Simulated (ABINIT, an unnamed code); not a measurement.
**How the form of the self-energy moves the gap of MgTlF3 (Amm2)**

How much does the gap of MgTlF3 (Amm2) depend on the approximation to the self-energy?

Main program and level: ABINIT 10.8.3; LDA and many-body steps on it, plane waves.

This is a report of a sequence of runs, with most program output left out.

## Step 1: The structure

The structure is orthorhombic, space group Amm2 (No. 38). Conventional cell: a = 4.077 Å, b = 5.767 Å, c = 5.763 Å, α = 90.00°, β = 90.00°, γ = 90.00°. Mg has 6 F at 2.03 to 2.04 Å nearest. Nearest to Tl lie 12 F at 2.88 Å. Nearest to F lie 2 Mg at 2.04 Å. Nearest to F lie 2 Mg at 2.03 to 2.04 Å. Farther neighbours and most contacts between anions are not listed.

The cell and positions are those that the Materials Project relaxed with its own functionals (PBE, PBE+U or r2SCAN), kept fixed. Spin-orbit coupling is left out unless a step names it.

## Step 2: Empty states on the mesh, 2×2×2 mesh, 148 bands

This step: ABINIT 10.8.3; DFT, LDA, plane waves, norm-conserving pseudopotentials.

The sums over transitions need many empty states on a uniform mesh; this step solves for them.

Input file run.abi:

```
acell 3*1.0 Angstrom
rprim 
  4.077044878800 0.000000000000 0.000000000000
  0.000000000000 2.883305162700 2.881543206600
  0.000000000000 -2.883305162700 2.881543206600
ntypat 3
znucl 12 81 9
natom 5
typat 1 2 3 3 3
xred 
  0.000000000000 0.499222060000 0.499222060000
  0.500000000000 0.997749980000 0.997749980000
  0.500000000000 0.497407680000 0.497407680000
  0.000000000000 0.998264970000 0.497364630000
  0.000000000000 0.497364630000 0.998264970000
pp_dirpath "pseudos"
pseudos "Mg.upf, Tl.upf, F.upf"
ecut 38
ngkpt 2 2 2
nshiftk 1
shiftk 0 0 0
kptopt 1
chksymbreak 0
iscf -2
irdden 1
istwfk *1
nband 148
nbdbuf 12
tolwfr 1e-09
nstep 60
prtvol 0
indata_prefix "in"
outdata_prefix "out"
tmpdata_prefix "tmp"
```

Run with:

```
$ OMP_NUM_THREADS=1 mpirun -n 4 abinit run.abi > log
```

It took 36 s on 4 MPI ranks of Intel Xeon 6975P-C (Granite Rapids), shared host; peak memory 0.39 GiB; 2.4 min of CPU time.

Numbers from this step:

```yaml
gap: 4.043 eV
k_of_the_valence_top: 0.5, 0.5, 0
k_of_the_conduction_bottom: 0, 0.5, 0
least_direct_gap: 4.055 eV
k_points_computed: 6
lowest_point_of_the_top_converged_band_above_the_valence_top: 72.3872 eV
```

On this mesh the gap is 4.043 eV.

The density comes from a self-consistent run that is not shown.

## Step 3: Screening, 2×2×2 mesh, 70 bands, screening to 114.3 eV

The RPA dielectric matrix is built and inverted for each q.

This step: RPA screening on LDA, plane waves, norm-conserving pseudopotentials.

run.abi: that of step 2 with these lines changed.

```diff
@@ -23,10 +23,11 @@
 chksymbreak 0
-iscf -2
-irdden 1
 istwfk *1
-nband 148
-nbdbuf 12
-tolwfr 1e-09
-nstep 60
-prtvol 0
+occopt 1
+irdwfk 1
+optdriver 3
+nband 70
+ecuteps 4.2
+inclvkb 2
+awtr 1
+symchi 1
 indata_prefix "in"
```

Wall time 7.7 s (4 MPI ranks); peak memory 0.84 GiB; 30 s of CPU time.

Numbers from this step:

* ε∞ with local fields, on this mesh, along the program's q direction: 3.749
* the same without local fields: 4.377
* plasma frequency: 32.53 eV
* plane waves in the screening matrix: 179

Local fields lower ε∞ by 14 %. On a Γ-centred mesh this coarse the value itself is usually too large, while a short band sum pulls it down.

## Step 4: G0W0, Godby-Needs plasmon pole

The self-energy is evaluated for the states that the input lists, and the levels follow from it, in one-shot runs by the linearised quasiparticle equation.

This step: G0W0 on LDA, plane waves, norm-conserving pseudopotentials.

run.abi: that of step 3 with these lines changed.

```diff
@@ -26,8 +26,19 @@
 irdwfk 1
-optdriver 3
+optdriver 4
 nband 70
+gwcalctyp 0
+ecutsigx 38
+symsigma 1
+nkptgw 3
+kptgw 
+  0.5000000000 0.5000000000 0.0000000000
+  0.0000000000 0.5000000000 0.0000000000
+  0.0000000000 0.0000000000 0.0000000000
+bdgw 
+  25 28
+  24 29
+  24 30
 ecuteps 4.2
-inclvkb 2
-awtr 1
-symchi 1
+irdscr 1
+ppmodel 1
 indata_prefix "in"
```

Run time: 5.5 s. Hardware: 4 MPI ranks; peak memory 0.68 GiB; 21 s of CPU time.

Numbers from this step:

* G0W0 gap on the points computed: 6.346 eV
* starting gap on the mesh: 4.043 eV
* k of the valence top: 0.5, 0.5, 0
* k of the conduction bottom: 0, 0.5, 0
* Z at the valence top: 0.83
* Z at the conduction bottom: 0.86
* least direct G0W0 gap on the computed points: 6.396 eV

The gap on the mesh goes from 4.04 eV to 6.35 eV, a correction of +2.30 eV.

## Step 5: G0W0, Hybertsen-Louie plasmon pole

run.abi: that of step 4 with these lines changed.

```diff
@@ -42,3 +42,3 @@
 irdscr 1
-ppmodel 1
+ppmodel 2
 indata_prefix "in"
```

It took 5.6 s on 4 MPI ranks; peak memory 0.68 GiB; 21 s of CPU time.

This step gave:

| Property | Result |
| --- | --- |
| G0W0 gap on the points computed | 6.463 eV |
| starting gap on the mesh | 4.043 eV |
| k of the valence top | 0.5, 0.5, 0 |
| k of the conduction bottom | 0, 0.5, 0 |
| Z at the valence top | 0.893 |
| Z at the conduction bottom | 0.909 |
| least direct G0W0 gap on the computed points | 6.578 eV |

Against G0W0 in ABINIT (2×2×2 mesh, 70 bands, screening to 114.3 eV, Godby-Needs plasmon pole), the gap moves by +0.117 eV.

## Step 6: G0W0, Engel-Farid plasmon pole

run.abi: that of step 5 with these lines changed.

```diff
@@ -42,3 +42,3 @@
 irdscr 1
-ppmodel 2
+ppmodel 4
 indata_prefix "in"
```

Wall time 4.2 s (4 MPI ranks); peak memory 0.74 GiB.

This step gave:

```
G0W0 gap on the points computed              : 6.384 eV
starting gap on the mesh                     : 4.043 eV
k of the valence top                         : 0.5, 0.5, 0
k of the conduction bottom                   : 0, 0.5, 0
least direct G0W0 gap on the computed points : 6.412 eV
```

Against G0W0 in ABINIT (2×2×2 mesh, 70 bands, screening to 114.3 eV, Godby-Needs plasmon pole), the gap moves by +0.038 eV.

## Step 7: One-shot Hartree-Fock

This step: one-shot Hartree-Fock on LDA, plane waves, norm-conserving pseudopotentials.

run.abi: that of step 6 with these lines changed.

```diff
@@ -27,4 +27,4 @@
 optdriver 4
-nband 70
-gwcalctyp 0
+nband 30
+gwcalctyp 5
 ecutsigx 38
@@ -40,5 +40,4 @@
   24 30
-ecuteps 4.2
-irdscr 1
-ppmodel 4
+ixc_sigma 40
+fftgw 31
 indata_prefix "in"
```

Wall time 3 s (4 MPI ranks); peak memory 0.17 GiB; 11 s of CPU time.

This step gave:

```yaml
quasiparticle_gap_on_the_points_computed: 12.05 eV
starting_gap_on_the_mesh: 4.043 eV
k_of_the_valence_top: 0.5, 0.5, 0
k_of_the_conduction_bottom: 0, 0.5, 0
least_direct_quasiparticle_gap_on_the_computed_points: 12.65 eV
```

Against G0W0 in ABINIT (2×2×2 mesh, 70 bands, screening to 114.3 eV, Godby-Needs plasmon pole), the gap moves by +5.708 eV.

## Step 8: Screening, 2×2×2 mesh, 70 bands, screening to 114.3 eV

This step: RPA screening on LDA, plane waves, norm-conserving pseudopotentials.

run.abi: that of step 7 with these lines changed.

```diff
@@ -26,18 +26,14 @@
 irdwfk 1
-optdriver 4
-nband 30
-gwcalctyp 5
-ecutsigx 38
-symsigma 1
-nkptgw 3
-kptgw 
-  0.5000000000 0.5000000000 0.0000000000
-  0.0000000000 0.5000000000 0.0000000000
-  0.0000000000 0.0000000000 0.0000000000
-bdgw 
-  25 28
-  24 29
-  24 30
-ixc_sigma 40
-fftgw 31
+optdriver 3
+nband 70
+ecuteps 4.2
+inclvkb 2
+awtr 1
+symchi 1
+gwcalctyp 2
+nfreqre 16
+freqremax 40 eV
+nfreqim 8
+spmeth 1
+nomegasf 120
 indata_prefix "in"
```

It took 9.4 s on 4 MPI ranks; peak memory 1.1 GiB; 37 s of CPU time.

Numbers from this step:

* ε∞ with local fields, on this mesh, along the program's q direction: 3.810
* the same without local fields: 4.455
* plasma frequency: 32.53 eV
* plane waves in the screening matrix: 179

## Step 9: G0W0, contour deformation

This step: G0W0 on LDA, plane waves, norm-conserving pseudopotentials.

run.abi: that of step 8 with these lines changed.

```diff
@@ -26,14 +26,18 @@
 irdwfk 1
-optdriver 3
+optdriver 4
 nband 70
+gwcalctyp 2
+ecutsigx 38
+symsigma 1
+nkptgw 3
+kptgw 
+  0.5000000000 0.5000000000 0.0000000000
+  0.0000000000 0.5000000000 0.0000000000
+  0.0000000000 0.0000000000 0.0000000000
+bdgw 
+  25 28
+  24 29
+  24 30
 ecuteps 4.2
-inclvkb 2
-awtr 1
-symchi 1
-gwcalctyp 2
-nfreqre 16
-freqremax 40 eV
-nfreqim 8
-spmeth 1
-nomegasf 120
+irdscr 1
 indata_prefix "in"
```

Elapsed: 4.6 s, on 4 MPI ranks; peak memory 0.8 GiB; 17 s of CPU time.

Numbers from this step:

```
G0W0 gap on the points computed              : 6.237 eV
starting gap on the mesh                     : 4.043 eV
k of the valence top                         : 0.5, 0.5, 0
k of the conduction bottom                   : 0, 0.5, 0
least direct G0W0 gap on the computed points : 6.292 eV
```

Against G0W0 in ABINIT (2×2×2 mesh, 70 bands, screening to 114.3 eV, Godby-Needs plasmon pole), the gap moves by −0.109 eV.

## Step 10: Side by side

Times are wall times on 4 MPI ranks of Intel Xeon 6975P-C (Granite Rapids), shared host, good to a factor of about two. A run's time includes the screening step that it read.

| run | mesh | bands | screening cutoff (eV) | DFT gap (eV) | gap on the mesh (eV) | direct (eV) | ε∞ used | time |
| --- | --- | --- | --- | --- | --- | --- | --- | --- |
| G0W0, Godby-Needs plasmon pole | 2×2×2 | 70 | 114.3 | 4.043 | 6.346 | 6.396 | 3.75 | 13 s |
| G0W0, Hybertsen-Louie plasmon pole | 2×2×2 | 70 | 114.3 | 4.043 | 6.463 | 6.578 | 3.75 | 13 s |
| G0W0, Engel-Farid plasmon pole | 2×2×2 | 70 | 114.3 | 4.043 | 6.384 | 6.412 | 3.75 | 12 s |
| one-shot Hartree-Fock | 2×2×2 | - | - | 4.043 | 12.054 | 12.654 | - | 3 s |
| G0W0, contour deformation | 2×2×2 | 70 | 114.3 | 4.043 | 6.237 | 6.292 | 3.81 | 14 s |

## Step 11: What came out

```
G0W0, Godby-Needs plasmon pole     : 6.346 eV
G0W0, Hybertsen-Louie plasmon pole : 6.463 eV
G0W0, Engel-Farid plasmon pole     : 6.384 eV
one-shot Hartree-Fock              : 12.054 eV
G0W0, contour deformation          : 6.237 eV
known limits                       : not at the basis limit; no spin-orbit coupling; coarse k mesh
```

G0W0, Hybertsen-Louie plasmon pole: +0.117 eV against G0W0, Godby-Needs plasmon pole. G0W0, Engel-Farid plasmon pole: +0.038 eV against G0W0, Godby-Needs plasmon pole. One-shot Hartree-Fock: +5.708 eV against G0W0, Godby-Needs plasmon pole. G0W0, contour deformation: −0.109 eV against G0W0, Godby-Needs plasmon pole. Bare exchange alone opens the gap to 12.05 eV; against G0W0, correlation takes back 5.71 eV. Bands and cutoff are finite, so the gap is not at the basis limit. The miss can reach some tenths of an eV and take either sign; the mesh is an error of its own. In the G0W0 runs levels were corrected at 3 k points alone, so a gap called «on the mesh» is the least over those, and an edge elsewhere would be missed. The 2×2×2 mesh is coarse for this cell, which bears on the long-range parts of exchange and screening. Where an edge is built on 6p states of lead, bismuth or thallium, scalar-relativistic gaps usually stand too wide, by a few tenths to over one eV. The many-body steps are scalar-relativistic: spin-orbit coupling is not in them.

[Paths, hosts, dates, memory and timing lines, banners, echoed tables and standing remarks are left out of the program output.]

[Logs are printed without paths, hosts, clocks, repeated set-up lines and the standing remarks that a program may print on its own settings, such as how far it seeks lower states.]

[Runs of the session that timed out or met a known fault of the program may be left out.]

[Hosts, paths, dates, database ids (printed as entryN), source tags and the programs' standing remarks are cut or masked in the printed files.]

[G0W0 gaps are taken among the corrected bands and points alone; a level outside them can change the order at an edge.]

[Where the unnamed code stands beside ABINIT at settings called matched, ABINIT's density can come from a denser mesh and the files from another edition; pairs whose starting gaps differed by over 0.03 eV were left out, so agreement reads better than it is.]
